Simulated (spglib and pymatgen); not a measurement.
```
CELL_PARAMETERS angstrom
      6.30524     0.00000     0.00000
      0.00000     7.60109     0.00000
     -0.25936     0.00000     6.71856
ATOMIC_POSITIONS crystal
  Na 0.50000 0.64448 0.25000
  Na 0.50000 0.35552 0.75000
  Er 0.00000 0.15619 0.25000
  Er 0.00000 0.84381 0.75000
  Cl 0.25462 0.37663 0.40641
  Cl 0.74538 0.62337 0.59359
  Cl 0.74538 0.37663 0.09359
  Cl 0.25462 0.62337 0.90641
  Cl 0.77436 0.89406 0.06706
  Cl 0.22564 0.10594 0.93294
  Cl 0.22564 0.89406 0.43294
  Cl 0.77436 0.10594 0.56706
```

Task: Give the reciprocal lattice vectors (with 2π) and the volume of the Brillouin zone.

Result: rows in 1/Å:
```
0.9965  0.0000  0.0385
0.0000  0.8266  0.0000
0.0000  0.0000  0.9352
```

Zone volume 0.7703 Å⁻³.

Task: How many irreducible k-points remain of a Γ-centred 4×4×4 mesh, with time reversal?

Result: 30 of 64.

Coordinates from mp-29083 of the Materials Project (computed, not measured). Analysis: spglib and pymatgen, 0.01 Å.
